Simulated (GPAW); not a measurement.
# Molecules between Pd chains, relaxed: backbone and anchor

Which features of a molecule set its conductance between two Pd chains?

Set-up. GPAW 26.7.0 in a basis of numerical atomic orbitals with PAW setups; lead and junction are solved self-consistently in repeated cells 9 Å or more across, their Hamiltonian and overlap matrices go into Green's functions with semi-infinite leads (ASE), and T is the Landauer transmission at zero bias, at the junction cell's Fermi level, for one spin or as the mean of both where a run is spin-polarised. Basis dzp, PBE. The molecule and the nearest metal atoms were first relaxed with plane waves (unnamed code, PBE, force components under 0.03 eV/Å).

What came out:

| molecule | junction | T | conductance (G₀) | at (K) | thermopower (μV/K) |
| --- | --- | --- | --- | --- | --- |
| ethane-1,2-dithiol | not flat | 0.682 | 0.644 | 300 | - |
| benzoquinonedithiol | flat | 0.326 | 0.4 | 300 | - |
| ethene-1,2-dithiol | flat | 0.0999 | 0.0974 | 300 | - |
| benzene-1,4-diamine | not flat | 0.07 | 0.0714 | 300 | - |
| benzene-1,4-dithiol | not flat | 0.0695 | 0.0702 | 300 | - |
| furan-2,5-dithiol | not flat | 0.0588 | 0.0569 | 300 | - |
| ethane-1,2-diamine | flat | 0.0506 | 0.0513 | 300 | - |
| naphthalene-2,6-dithiol | not flat | 0.0447 | 0.0905 | 300 | - |
| hydroquinonedithiol | not flat | 0.0386 | 0.0372 | 300 | - |
| methylbenzenedithiol | flat | 0.035 | 0.0606 | 300 | - |
| propane-1,3-diamine | flat | 0.0178 | 0.0182 | 300 | - |
| butadiene-1,4-dithiol | flat | 0.0156 | 0.0166 | 300 | - |
| hexatriene-1,6-dithiol | flat | 0.0107 | 0.0168 | 300 | - |
| butane-1,4-diamine | flat | 0.00687 | 0.00701 | 300 | - |

**Answer.** T at the Fermi level spans 0.682 (ethane-1,2-dithiol) to 0.00687 (butane-1,4-diamine). The value for ethane-1,2-dithiol is unusually high for a saturated backbone; a level of the anchor near the Fermi level or a short path between the contacts is a likelier cause than the backbone. For naphthalene-2,6-dithiol, methylbenzenedithiol and hexatriene-1,6-dithiol the thermal average differs from T at the Fermi level by half or more: a resonance or a band edge of the lead lies within the thermal window. The geometric mean is 0.0498 for the 10 conjugated backbones and 0.0453 for the 4 saturated ones; the groups are small and differ in length, so these means don't test the role of conjugation. On the same ring, thiol anchors give 0.0695 and amine anchors 0.07.

**Limits.** Semilocal functionals put molecular levels too near the Fermi level, which raises T wherever those levels couple to the lead. An evenly spaced straight chain is an idealisation of an electrode: free chains dimerise or zigzag, and their density of states has sharper edges than a bulk metal's. Once the lead is aligned to the junction's end layer, its own Fermi level lies within 0.01 eV of the zero used here in the dzp runs. The order also hangs on where resonances happen to fall and on how π levels meet the chain's few channels, so it isn't intrinsic to the molecules. No run was spin-polarised, so magnetic states weren't tested. A dash stands where a band edge or a sharp feature lies too near the Fermi level for the energy step. Junctions whose dzp lead is shut at the Fermi level or whose end layer misses the lead by over 0.25 eV were left out, as were kinked alkane chains and, where atoms were relaxed, moves over 2 Å. Flat: chains and heavy atoms share one plane.

Measured cost of this study's runs, whether or not they are used above (GPAW, transmission, PBE, LCAO, k-mesh 1×1×2, basis dzp, transverse mesh 1×1), on shared hosts:

| formula | atoms | hardware | wall time |
| --- | --- | --- | --- |
| H2Pd8CS | 24 | 1 thread of Arm Neoverse V1 | 6.2 min |
| HPd8C3SO | 28 | 1 thread of Arm Neoverse V1 | 11 min |
| HPd8CS | 22 | 1 thread of AMD EPYC 9R14 (Zen 4) | 6.6 min |
| H4Pd8C3N | 32 | 1 thread of Arm Neoverse N1 | 14 min |
| H2Pd8C3S | 28 | 1 thread of Arm Neoverse V2 | 6.9 min |
| H2Pd16C4S2O | 25 | 1 thread of Arm Neoverse V2 | 12 min |
| H4Pd8CN | 28 | 1 thread of Arm Neoverse V1 | 12 min |
| H3Pd8C5S | 34 | 1 thread of Arm Neoverse V2 | 8.3 min |
| H2Pd8C3SO | 30 | 1 thread of Arm Neoverse V2 | 9.1 min |
| H6Pd16C7S2 | 31 | 1 thread of Arm Neoverse V2 | 8.5 min |
| H10Pd16C3N2 | 31 | 1 thread of Arm Neoverse V1 | 12 min |
| H2Pd8C2S | 26 | 1 thread of AMD EPYC 9R14 (Zen 4) | 7.7 min |
| H3Pd8C3S | 30 | 1 thread of Intel Xeon Platinum 8175M at 2.50GHz (Skylake/Cascade Lake) | 12 min |
| H6Pd8C2N | 34 | 1 thread of Arm Neoverse V1 | 15 min |
